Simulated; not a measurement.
Excitons in WS2 (2H monolayer).

The cell holds 3 atoms: 1 W and 2 S. Cell: a = 3.188 Å, b = 3.188 Å, c = 29.500 Å, α = 90.0°, β = 90.0°, γ = 120.0°. Vacuum lies along c.

```xyz
3
Lattice="3.1877 0.0000 0.0000 -1.5938 2.7606 0.0000 0.0000 0.0000 29.5000" Properties=species:S:1:pos:R:3
W     0.0000    1.8404   14.7500
S     1.5938    0.9202   16.3215
S     1.5938    0.9202   13.1785
```

The structure was relaxed with PBE. The runs that relaxed it are not among those shown. Spin-orbit coupling is left out unless a run names it. PAW set soft_2, made with PBE.

A Bethe-Salpeter run (PBE orbitals; 18×18×1 mesh, bands v4 to c4, scissors 0.802 eV, screening to 100 eV, broadening 0.05 eV) has a direct gap of 2.61 eV among its transition levels; the Coulomb interaction is cut off across the vacuum.

Question: Predict the lowest singlet and triplet excitons.

The lowest singlet lies at 2.087 eV, 0.524 eV below the direct gap of 2.611 eV and is bright. The lowest triplet lies 30 meV below the lowest singlet; electron-hole exchange lifts the singlet. Averaged over the axes, the tallest peak within the window lies at 3.8 eV without the electron-hole terms and at 2.8 eV with them, not always the same feature; heights are per volume of the cell and fall as the vacuum grows.

Limits: static screening, a rigid shift from a G0W0 run not at the basis limit; no spin-orbit coupling.

Measured cost: 2.3 min on 1 × NVIDIA H100 80GB HBM3 (shared by up to 3 runs) with 3 threads of AMD EPYC 7R13 (Zen 3), shared host (G0W0 and BSE, PBE, WS2, 3 atoms, k-mesh 18×18×1, cutoff 420 eV, 149 empty bands, screening cutoff 100 eV, plasmon pole).

[Paths, hosts, dates, memory and timing lines, banners, echoed tables and standing remarks are left out of the program output.]

[Logs are printed without paths, hosts, clocks, repeated set-up lines and the standing remarks that a program may print on its own settings, such as how far it seeks lower states.]

[Runs of the session that timed out or met a known fault of the program may be left out.]

[Cells called generated may have been cut or substituted from an entry of the Crystallography Open Database or the Materials Project.]

[Hosts, paths, dates, database ids (printed as entryN), source tags and the programs' standing remarks are cut or masked in the printed files.]
